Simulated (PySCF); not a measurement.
Gas-phase reaction: O + H₂O → 2 OH

Computed with PySCF and rigid-rotor harmonic-oscillator thermochemistry at 1 bar. 'Table' is the NASA 1993 thermochemical table (part measured, part estimated). † marks an energy on the PBE0/def2-TZVP geometry and frequencies; other levels use their own. MP2 and CCSD(T) freeze the core. 6-31G* has spherical d functions here. Open shells (unrestricted): O (multiplicity 3, electronic degeneracy 9), OH (multiplicity 2, electronic degeneracy 4); the rest are closed-shell singlets. Spin-orbit splitting is ignored; it lowers the true energy and changes the entropy of O, OH. B3LYP is the form with VWN-RPA correlation. MP2 isn't extrapolated to the basis-set limit; its ΔH°(298 K) is 84.8 kJ in def2-SVP and 84.1 kJ in def2-TZVPP. CCSD(T) isn't extrapolated to the basis-set limit; its ΔH°(298 K) is 73.1 kJ in def2-SVP and 70.4 kJ in def2-TZVPP. The harmonic model lacks anharmonicity and excited electronic states, which grow with temperature; levels with a mode under 35 cm⁻¹ are left out. The table's entry may be an old estimate for OH (not checked at source).

ΔH° and ΔS° at 298 K: table 71 kJ, 18 J/K; B3LYP/6-31G* 50 kJ, 18 J/K; CCSD(T)/def2-SVP† 73 kJ, 18 J/K; CCSD(T)/def2-TZVPP† 70 kJ, 18 J/K; MP2/def2-SVP† 85 kJ, 18 J/K; MP2/def2-TZVPP† 84 kJ, 18 J/K.

Task: With the heat capacities included, give log10 K at 500, 1000, 1400, 1800, 2500 K for each.

Result: 
| T (K) | table | B3LYP/6-31G* | CCSD(T)/def2-SVP† | CCSD(T)/def2-TZVPP† | MP2/def2-SVP† | MP2/def2-TZVPP† |
|---|---|---|---|---|---|---|
| 500 | -6.5 | -4.3 | -6.7 | -6.4 | -7.9 | -7.8 |
| 1000 | -2.7 | -1.6 | -2.8 | -2.7 | -3.4 | -3.4 |
| 1400 | -1.7 | -0.9 | -1.7 | -1.6 | -2.2 | -2.1 |
| 1800 | -1.1 | -0.5 | -1.1 | -1.0 | -1.5 | -1.4 |
| 2500 | -0.5 | -0.1 | -0.5 | -0.5 | -0.8 | -0.8 |
Ten kJ in ΔG° is worth 1.04 decades in K at 500 K and 0.21 at 2500 K. Holding ΔH° and ΔS° at their 298 K values would give -0.6 (table), -0.1 (B3LYP/6-31G*), -0.6 (CCSD(T)/def2-SVP†) at 2500 K.
